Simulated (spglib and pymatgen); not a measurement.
Space group C2/c (No. 15); a = 11.975 Å, b = 8.284 Å, c = 9.986 Å, α = γ = 90.00°, β = 119.12°

| atom | site | symmetry | x | y | z |
|---|---|---|---|---|---|
| Fe | 4e | 2 | 0.0000 | 0.0520 | 0.7500 |
| Fe | 4c | -1 | 0.2500 | 0.2500 | 0.0000 |
| P | 8f | 1 | 0.3056 | 0.0054 | 0.3019 |
| P | 8f | 1 | 0.0099 | 0.2621 | 0.4774 |
| O | 8f | 1 | 0.2732 | 0.0787 | 0.1531 |
| O | 8f | 1 | 0.2981 | 0.4204 | 0.1831 |
| O | 8f | 1 | 0.0379 | 0.1204 | 0.4110 |
| O | 8f | 1 | 0.4535 | 0.2611 | 0.0819 |
| O | 8f | 1 | 0.0798 | 0.3828 | 0.1572 |
| O | 8f | 1 | 0.1378 | 0.6353 | 0.0637 |

Q: List the strongest reflections for neutron radiation (λ = 1.5401 Å).

A: Simulated powder pattern, neutron, λ = 1.5401 Å (kinematic, ideal powder, no thermal factors, coherent scattering alone; the 30 strongest lines at most, above 1 %, up to 2θ = 90°):

```json
[
 {"2θ (°)": "14.32", "I/Imax (%)": "30", "hkl": "(-1 1 1)"},
 {"2θ (°)": "20.80", "I/Imax (%)": "29", "hkl": "(-1 1 2)"},
 {"2θ (°)": "24.83", "I/Imax (%)": "23", "hkl": "(-3 1 1)"},
 {"2θ (°)": "26.01", "I/Imax (%)": "27", "hkl": "(-3 1 2)"},
 {"2θ (°)": "27.44", "I/Imax (%)": "21", "hkl": "(220)"},
 {"2θ (°)": "27.73", "I/Imax (%)": "34", "hkl": "(310)"},
 {"2θ (°)": "29.71", "I/Imax (%)": "100", "hkl": "(022)"},
 {"2θ (°)": "30.82", "I/Imax (%)": "22", "hkl": "(-3 1 3)"},
 {"2θ (°)": "34.25", "I/Imax (%)": "26", "hkl": "(400)"},
 {"2θ (°)": "37.76", "I/Imax (%)": "23", "hkl": "(023)"},
 {"2θ (°)": "40.58", "I/Imax (%)": "31", "hkl": "(-5 1 1)"},
 {"2θ (°)": "43.01", "I/Imax (%)": "71", "hkl": "(-1 3 3)"},
 {"2θ (°)": "45.63", "I/Imax (%)": "19", "hkl": "(-6 0 2)"},
 {"2θ (°)": "52.51", "I/Imax (%)": "22", "hkl": "(332)"},
 {"2θ (°)": "53.56", "I/Imax (%)": "29", "hkl": "(422)"},
 {"2θ (°)": "55.49", "I/Imax (%)": "21", "hkl": "(-7 1 2)"},
 {"2θ (°)": "56.35", "I/Imax (%)": "30", "hkl": "(-1 5 1)"},
 {"2θ (°)": "56.84", "I/Imax (%)": "16", "hkl": "(-3 3 5)"},
 {"2θ (°)": "59.79", "I/Imax (%)": "26", "hkl": "(-4 4 4)"},
 {"2θ (°)": "60.35", "I/Imax (%)": "19", "hkl": "(531)"},
 {"2θ (°)": "60.48", "I/Imax (%)": "19", "hkl": "(333)+(-3 5 1)"},
 {"2θ (°)": "60.88", "I/Imax (%)": "23", "hkl": "(-1 1 6)"},
 {"2θ (°)": "61.70", "I/Imax (%)": "16", "hkl": "(044)"},
 {"2θ (°)": "67.26", "I/Imax (%)": "19", "hkl": "(442)"},
 {"2θ (°)": "68.50", "I/Imax (%)": "39", "hkl": "(-7 3 5)"},
 {"2θ (°)": "76.47", "I/Imax (%)": "20", "hkl": "(-4 0 8)"},
 {"2θ (°)": "78.21", "I/Imax (%)": "15", "hkl": "(460)"},
 {"2θ (°)": "80.66", "I/Imax (%)": "16", "hkl": "(-7 5 3)+(046)"},
 {"2θ (°)": "83.86", "I/Imax (%)": "21", "hkl": "(-10 0 2)"},
 {"2θ (°)": "87.25", "I/Imax (%)": "17", "hkl": "(-6 6 1)"}
]
```

Structure: Materials Project mp-649683, relaxed with DFT. (spglib and pymatgen; tolerance 0.01 Å.)
